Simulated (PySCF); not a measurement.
Gas-phase reaction: GeH4 + SiH4 ⇌ H3SiGeH3 + H2

Computed with PySCF (xtb for GFN2) and rigid-rotor harmonic-oscillator thermochemistry at 1 bar. † marks an energy on the PBE0/def2-TZVP geometry and frequencies; other levels use their own. All species are closed-shell singlets. Ge: all electrons, no relativistic terms.

BLYP/def2-TZVP† gives ΔH°(298 K) = 4 kJ.

Problem. What do HF/def2-TZVP†, GFN2-xTB, PBE0/def2-TZVP give?

Solution. HF/def2-TZVP†: 28 kJ; GFN2-xTB: 48 kJ; PBE0/def2-TZVP: -2 kJ. For scale, ΔH°(298 K) is 4 kJ at this level, 3 kJ at ωB97M-V/def2-TZVP†, and runs from -8 to 48 kJ over the 20 levels computed.
